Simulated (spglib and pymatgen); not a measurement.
Film: RbLuSe2, R-3m, hexagonal axes (No. 166), a = b = 4.1363 Å, c = 23.7716 Å, α = β = 90.00°, γ = 120.00°.

Substrate: Cu, Fm-3m (No. 225), a = b = c = 3.5774 Å, α = β = γ = 90.00°; face (001).

**Question.** Find a small coincidence cell for low-index faces of RbLuSe2 on Cu (001), and its misfit.

**Answer.** One answer among several that fit: lattice matching after Zur and McGill, cells up to 250 Å², about 3 % in length and 1 % in angle, strain as put on the film; geometry alone, chemistry at the interface ignored.

| film face | film meshes | substrate meshes | area (Å²) | side 1 (Å) | side 2 (Å) | angle (°) | strain 1 (%) | strain 2 (%) |
|---|---|---|---|---|---|---|---|---|
| (001) | 7 | 16 | 102.4 | 7.15 | 14.75 | 76.0 | -0.1 | -1.1 |
| (100) | none | – | – | – | – | – | – | – |
| (110) | none | – | – | – | – | – | – | – |
| (012) | 5 | 26 | 166.4 | 9.12 | 18.24 | 90.0 | -1.4 | -1.4 |

Cu: Coordinates from mp-30 of the Materials Project (computed, not measured).

Coordinates from mp-10785 of the Materials Project (computed, not measured). Worked out with spglib and pymatgen to 0.01 Å.
